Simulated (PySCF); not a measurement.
Gas-phase reaction: C4H6 (butadiene) + O ⇌ 2 C2H2 (acetylene) + H2O

Method: PySCF energies plus ideal-gas RRHO corrections (1 bar). The comparison is the NASA 1993 polynomial table, which mixes measured and estimated data. † marks an energy on the PBE0/def2-TZVP geometry and frequencies. MP2 and CCSD(T) freeze the core. Open shells (unrestricted): O (multiplicity 3, electronic degeneracy 9); the rest are closed-shell singlets. Spin-orbit splitting is ignored; it lowers the true energy and changes the entropy of O. MP2 isn't extrapolated to the basis-set limit; its ΔH°(298 K) is -104.7 kJ in def2-SVP and -164.3 kJ in def2-TZVPP. CCSD(T) isn't extrapolated to the basis-set limit; its ΔH°(298 K) is -63.6 kJ in def2-SVP and -120.8 kJ in def2-TZVPP. The harmonic model lacks anharmonicity and excited electronic states, which grow with temperature; levels with a mode under 35 cm⁻¹ are left out. Internal rotation in C4H6 (butadiene) is treated as a harmonic vibration of one conformer, which makes the entropy rough.

```tsv
level	ΔH°(298 K), kJ	minus table	ΔG°(1600 K), kJ
table	-144.6	-	-385.5
BLYP/def2-TZVP†	-152.4	-7.8	-400.9
CCSD(T)/def2-SVP†	-63.6	81.0	-312.2
MP2/def2-SVP†	-104.7	39.9	-353.2
MP2/def2-TZVPP†	-164.3	-19.7	-412.9
ωB97X-V/def2-TZVP†	-96.8	47.8	-345.3
```
